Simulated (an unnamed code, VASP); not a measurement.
# Cross-check of HfTe between VASP and the unnamed code

Aim: how closely do two programs agree when they are given the same cell, functional and k mesh? The cell is generated by rule, not measured, and may not be a known phase. The cell is taken from a series of runs on this material, whose earlier steps may have relaxed, scaled, displaced or heated it; both programs get it as it stands.

Method: plane waves, with VASP 6.6.1 beside it; LDA, in the unnamed code.

The structure was built from a prototype and need not be the compound's stable phase.

### 1. The starting structure

Symmetry: Fm-3m, No. 225, cubic system. The conventional cell has a = 5.701 Å, b = 5.701 Å, c = 5.701 Å, α = 90.00°, β = 90.00°, γ = 90.00°. Hf has 6 Te at 2.85 Å nearest. Nearest to Te lie 6 Hf at 2.85 Å. Farther neighbours and most contacts between anions are not listed.

### 2. The unnamed code: zone-centre phonons, LDA

The unnamed code runs on its default PAW (the set named soft_2) files.

Second derivatives magnify differences that forces hide, and they need a tight electronic threshold.

input.yaml reads:

```yaml
crystal:
  lattice:
    - [0.0, 2.8507483223, 2.8507483223]
    - [2.8507483223, 0.0, 2.8507483223]
    - [2.8507483223, 2.8507483223, 0.0]
  atoms:
    - { symbol: Hf, position: [0.0, 0.0, 0.0] }
    - { symbol: Te, position: [0.5, 0.5, 0.5] }
kpoints:
  mp_grid: { grid: [12, 12, 12] }
hamiltonian:
  xc: lda
scf:
  occupations: { method: methfessel_paxton, width: 0.2 }
output:
  eigenvalues: true
phonons:
  method: dfpt
  qmesh: [2, 2, 2]
  temperatures: { t_max: 1000, t_step: 50 }
  qpath:
    path:
      - [[0.0, 0.0, 0.0], [0.5, 0.0, 0.5], [0.625, 0.25, 0.625]]
      - [[0.375, 0.375, 0.75], [0.0, 0.0, 0.0], [0.5, 0.5, 0.5], [0.5, 0.25, 0.75], [0.5, 0.0, 0.5]]
    npoints: 10
```

Launch:

```
$ dft run input.yaml --threads 8 --pin off --max-ram 14336MiB --backend cpu --events-out ev --progress --plain --runs-dir out
```

Numbers of over 12 decimals in the logs are rounded to 6 here.

What it wrote:

```text
Engine: dft, aarch64-unknown-linux-gnu
Pseudopotentials: kind: paw
Pseudopotential: Hf, paw, valence charge 26, recommended cutoff 420 eV (normal), Hf.paw
Pseudopotential: Te, paw, valence charge 16, recommended cutoff 420 eV (normal), Te.paw
Functional definition: SPW92
  exchange = slater_x
  correlation = pw_c
Crystal: 2 atoms, lattice volume = 46.335 Å³
Basis set: ecut = 420 eV, 893 PW (Γ), exchange–correlation on 54×54×54 points (8 copies of the dense FFT grid, shifted against one another)
Bands: 26, of which v1, the nominal top of the filled ones, is band 21 counted from 1 (20 counted from 0)
Symmetry: 48 space group operations
k-points: 72 of 1728
Non-local potential: Hf, projectors of the file, l = 0: 3, l = 1: 2, l = 2: 2, l = 3: 3
Non-local potential: Te, projectors of the file, l = 0: 2, l = 1: 2, l = 2: 2, l = 3: 2
PAW form: soft (Blöchl's): semilocal exchange-correlation on the pseudo side does not see the compensation charge
PAW frozen core: Hf, regenerated for the run's functional, and the local potential with it (the file was generated under x = pbe(κ = 0.804, μ = 0.219515), c = pbe(β = 0.066725))
PAW frozen core: Te, regenerated for the run's functional, and the local potential with it (the file was generated under x = pbe(κ = 0.804, μ = 0.219515), c = pbe(β = 0.066725))
PAW one-centre angular grid: Hf, 590 points (default); XC on 64 Gauss nodes
PAW one-centre angular grid: Te, 590 points (default); XC on 64 Gauss nodes
Initial density: superposition of atomic densities (neutral atoms: chi_scale 0, normalization atom), corrected by the library's trained network
Initial wavefunctions: pseudopotential atomic-orbital guess
Functional: x = slater, c = lda
SCF iter   1: F=—  HF=-22304.568331 eV  |F-HF|=—  |Δ(HF+E_count)|=         —  Δρ=5.65e-3  dr2=9.10e-3  ethr=1.77e-3  ⟨swp⟩=5.1  Hψ=7131  notcnv=0
preconditioner: auto → Kerker (q_TF=auto, 2.684 Å⁻¹)  [metal: Δε(μ)=0.044 eV  Ē_g=12.370 eV  σ=0.200 eV  W_gap=0.18  n_scr=14 (ndim 8)  ℏωp=26.7 eV  f_vac=0.000  D(μ)=1.25/eV (n_scr^D=14)]
SCF iter   2: F=—  HF=-22304.565162 eV  |F-HF|=—  |Δ(HF+E_count)|=   3.17e-3  S|Δr|=    0.00e0  Δρ=3.15e-3  dr2=2.77e-3  ethr=2.17e-5  ⟨swp⟩=2.8  Hψ=3996  notcnv=0
SCF iter   3: F=—  HF=-22304.564645 eV  |F-HF|=—  |Δ(HF+E_count)|=   5.17e-4  S|Δr|=    0.00e0  Δρ=8.67e-4  dr2=3.59e-4  ethr=6.59e-6  ⟨swp⟩=2.2  Hψ=2876  notcnv=0
SCF iter   4: F=—  HF=-22304.564505 eV  |F-HF|=—  |Δ(HF+E_count)|=   1.40e-4  S|Δr|=    0.00e0  Δρ=3.75e-4  dr2=5.24e-5  ethr=8.56e-7  ⟨swp⟩=2.0  Hψ=3397  notcnv=0
SCF iter   5: F=—  HF=-22304.564486 eV  |F-HF|=—  |Δ(HF+E_count)|=   1.93e-5  S|Δr|=    0.00e0  Δρ=9.67e-5  dr2=3.44e-6  ethr=1.25e-7  ⟨swp⟩=2.0  Hψ=2701  notcnv=0
SCF iter   6: F=—  HF=-22304.564482 eV  |F-HF|=—  |Δ(HF+E_count)|=   3.29e-6  S|Δr|=    0.00e0  Δρ=1.81e-5  dr2=2.08e-7  ethr=8.18e-9  ⟨swp⟩=2.1  Hψ=2130  notcnv=0
SCF iter   7: F=—  HF=-22304.564482 eV  |F-HF|=—  |Δ(HF+E_count)|=   6.21e-9  S|Δr|=    0.00e0  Δρ=5.29e-6  dr2=1.47e-8  ethr=4.96e-10  ⟨swp⟩=2.1  Hψ=3366  notcnv=0
SCF iter   8: F=—  HF=-22304.564482 eV  |F-HF|=—  |Δ(HF+E_count)|=   6.39e-9  S|Δr|=    0.00e0  Δρ=9.78e-7  dr2=4.29e-10  ethr=3.50e-11  ⟨swp⟩=2.1  Hψ=2874  notcnv=0
SCF iter   9: F=—  HF=-22304.564482 eV  |F-HF|=—  |Δ(HF+E_count)|=  3.60e-10  S|Δr|=    0.00e0  Δρ=4.01e-7  dr2=4.67e-11  ethr=1.02e-12  ⟨swp⟩=2.0  Hψ=3420  notcnv=0
SCF iter  10: F=-22304.564482 eV  HF=-22304.564482 eV  |F-HF|=3.64e-12  |Δ(HF+E_count)|=  4.00e-11  S|Δr|=    0.00e0  Δρ=6.80e-8  dr2=1.05e-12  ethr=1.00e-12  ⟨swp⟩=6.4  Hψ=9184  notcnv=0
SCF 1 converged in 10 iterations: F = -22304.564482 eV  dr2 = 1.05e-12
  greatest PAW one-centre occupation: 0.999 electrons in one spin orbital (limit 2), on the Te atom at site 1 (counted from 0), in its partial waves of l = 2
Initial density: read from a saved state, or passed on in memory by an earlier SCF of this step, an earlier step, the calling program or the single point that the run made first
iter 1 solved again at ethr=9.83e-9 eV; its pass at ethr=3.10e-3 eV (dr2=4.13e-6 eV) is discarded
SCF iter   1: F=—  HF=-22304.564482 eV  |F-HF|=—  |Δ(HF+E_count)|=         —  Δρ=1.71e-7  dr2=1.39e-11  ethr=9.83e-9  ⟨swp⟩=4.0  Hψ=13335  notcnv=0
eigensolver tolerance schedule: the retry pair's looser diagonalisation over-reported the residual by 297892.67 of it (diagonalisation noise at 17.07 of the residual, at the tolerance the schedule requests for it); recorded, not acted on — ethr = c·dr2/N_el stays at c = 1.0e-1
preconditioner: auto → Kerker (q_TF=auto, 2.684 Å⁻¹)  [metal: Δε(μ)=0.037 eV  Ē_g=12.345 eV  σ=0.200 eV  W_gap=0.16  n_scr=14 (ndim 8)  ℏωp=26.7 eV  f_vac=0.000  D(μ)=1.25/eV (n_scr^D=14)]
SCF iter   2: F=-22304.564482 eV  HF=-22304.564482 eV  |F-HF|=7.28e-12  |Δ(HF+E_count)|=   4.74e-9  S|Δr|=    0.00e0  Δρ=8.40e-8  dr2=3.46e-12  ethr=1.00e-12  ⟨swp⟩=3.7  Hψ=8911  notcnv=0
SCF 2 converged in 2 iterations: F = -22304.564482 eV  dr2 = 3.46e-12
phonons: the bands overlap, so this run is a metal and interpolates without the dipole-dipole term. If the crystal is really an insulator or semiconductor, its LO-TO splitting is missing
NSCF: frozen V_eff on 72 k-points
NSCF: frozen V_eff on 163 k-points
DFPT response loops at q = (0, 0, 0) (fractional): preconditioner auto → Kerker (q_TF=auto, 2.684 Å⁻¹) (partly filled bands, converged f_vac=0.000); β = 1.00, the filter's whole step (`scf.mixing.beta` (0.50) is not read by the response loops under this deck's `scf.mixing.preconditioner`; to damp them name `kerker` or `kerker_dos`, under which they read `scf.mixing.beta`, and type it under 1.00, their step now; both keys bind the ground state too); Broyden in place of MSR1
NSCF: frozen V_eff on 952 k-points
DFPT response loops at q = (0, 0, -0.5) (fractional): mixed as the last ones told, above
NSCF: frozen V_eff on 560 k-points
DFPT response loops at q = (0, -0.5, -0.5) (fractional): mixed as the last ones told, above
SCF converged after 10 iterations
Stability not checked: this state was not tested for a lower state beside it, because cold or Methfessel-Paxton smearing, or corrected tetrahedra, fill the levels in a way that the test cannot read (fill_not_monotonic; see scf.lower_state_search)
Free energy (F): -22304.564482 eV
Harris-Foulkes:  -22304.564482 eV  (|F-HF|=3.64e-12)
Internal energy: -22304.569178 eV  (E = F + TS)
E sigma→0 (E₀):  -22304.565656 eV
Entropy (-TS):   0.004696 eV (2.348 meV/atom)
Fermi energy:    17.747131 eV
--- Per-component energies (eV) ---
  E_band       = -198.613836
  E_kinetic    = 610.358261
  E_local      = -6510.745468  (includes V_loc(G=0)·N_el)
  E_nonlocal   = -1537.577292
  E_hartree    = 3289.299356
  E_xc         = -422.638075
  E_vxc        = -373.322500  (∫ρ·V_xc dr)
  E_paw        = -11195.439118  (= ΣΔE_a)
  E_vpaw       = 1034.074636  (= ΣTr[D̂ρ^β])
  E_aug_tail   = -0.000172  (compensation charges beyond the density's cutoff)
  E_ewald      = -6540.962574
  E_core_change = 3.135904  (= ΣΔE_core)
  E_smearing   = 0.004696  (= −TS)
  E_closure    = 0.000000  (closes the sum)
  Σ components = -22304.564482   (vs F -22304.564482, Δ=0.00e0)
--- Band table (eV; the first three rows and the last of 72) ---
  k-point 0: bands = [... 17 lower, 15.7015, 15.7015, 15.7015, 16.5989, 16.5989, 16.5989, 17.2429, 17.2429, ... 1 higher]
  k-point 1: bands = [... 17 lower, 14.8333, 15.1649, 15.1649, 16.7577, 16.7577, 16.9357, 17.8515, 17.8515, ... 1 higher]
  k-point 2: bands = [... 17 lower, 13.4772, 14.3887, 14.3887, 17.0511, 17.0511, 17.1707, 19.0096, 19.0096, ... 1 higher]
  k-point 71: bands = [... 17 lower, 12.1103, 12.1959, 12.1959, 17.9973, 18.0273, 18.0273, 19.6669, 20.1278, ... 1 higher]
--- Phonons (Γ-DFPT): 2 representative perturbations + reference (Σ response iterations 6) ---
  ASR residual: 1.035e-5 → 0.000e0 eV/Å²; symmetrization residual: 1.556e-5 eV/Å²
  ASR residual per site (eV/Å²): 1.04e-5 1.09e-7
  Γ frequencies (cm⁻¹): 0.00 0.00 0.00 141.90 141.90 141.90
--- Phonons (arbitrary-q DFPT): 3 irreducible q on the 2×2×2 mesh ---
  q = [0.0000, 0.0000, 0.0000] (star 1, of the zone-centre solve; hermiticity 5.65e-6, symmetrization 6.32e-12): -0.00 -0.00 -0.00 141.90 141.90 141.90
  q = [0.0000, 0.0000, -0.5000] (star 4, 2 solved perturbations on 476 of 1728 k-point pairs; hermiticity 2.12e-13, symmetrization 2.53e-12): 34.03 86.55 86.55 145.63 145.63 161.63
  q = [0.0000, -0.5000, -0.5000] (star 3, 4 solved perturbations in 886 linear systems a pass and spin channel, the states on 280 of 1728 k-point pairs; hermiticity 1.89e-6, symmetrization 3.91e-13): -104.46 -65.92 -65.92 161.26 161.26 171.07
  sum rule: each row above includes the acoustic sum rule's correction from the zone centre's row sums; it moved no ω² by more than (0.13 cm⁻¹)²
  mesh force constants: q→R imaginary residual 6.28e-17; ASR residual 1.035e-5 → 0.000e0 eV/Å²; symmetrization residual 3.553e-15 eV/Å²
  interpolated dispersion: 62 rows × 6 modes
  density of states and harmonic sums: on the 20×20×20 q-mesh, interpolated from the force constants of a 2×2×2 supercell (no non-analytic term)
  largest difference from the sums on the solved wave vectors: F 3.80e-2 eV, S 4.12e-5 and C_V 1.27e-5 eV/K
  zero-point energy: 0.034182 eV/cell   skipped modes (ω ≤ 0): 368, of them read as no rigid motion or as one in doubt: 365 (1.462e0 modes/cell left out, lowest -104.46 cm⁻¹)   left out of the sums: 2.44e-1 of the cell's modes: C_V's classical limit lies that fraction below 3 k_B per atom; for a crystal, a wire or a layer, F and S can be off by more, and a phonons.interpolated_qmesh denser along its periods is the remedy for the sampling
```

Run time: 39 s. Hardware: 8 threads of Arm Neoverse V2, shared host; peak memory 1.7 GiB.

The column dr2 measures how far the density is from self-consistency, as an energy; F and HF (Harris–Foulkes) agree once it is small.

(Part 1 of 2 ends here.)

[Lines on the potential files, build, host, timing and source positions are cut from VASP's logs without a mark.]

[Logs are printed without paths, hosts, clocks, repeated set-up lines and the standing remarks that a program may print on its own settings, such as how far it seeks lower states.]

[Hosts, paths, dates, database ids (printed as entryN), source tags and the programs' standing remarks are cut or masked in the printed files.]

[VASP runs that did not converge can be left out without a line of their own.]
